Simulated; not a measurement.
Space group Fm-3m (No. 225); a = b = c = 5.0688 Å, α = β = γ = 90.00°

```
atom  site  symmetry       x       y       z
----  ----  --------  ------  ------  ------
Al      4b      m-3m  0.5000  0.5000  0.5000
P       4a      m-3m  0.0000  0.0000  0.0000
```

All P atoms are moved by 0.15 Å along [010], the rest is kept.

Task: Which space group has the crystal after this change?

Result: Tetragonal, point group 4mm (order 8, from 48), Pearson symbol tI4. (No energy is implied.) Sites in one of the equivalent settings:

Space group I4mm (No. 107); a = b = 3.584 Å, c = 5.069 Å, α = β = γ = 90.00°

```csv
atom,site,symmetry,x,y,z
Al,2a,4mm,0.0000,0.0000,0.5000
P,2a,4mm,0.0000,0.0000,0.0296
```

The structure was relaxed: PBE, not spin-polarised, no dispersion term. The cell is a decorated prototype, which may or may not be a known phase. Worked out with spglib and pymatgen to 0.01 Å.
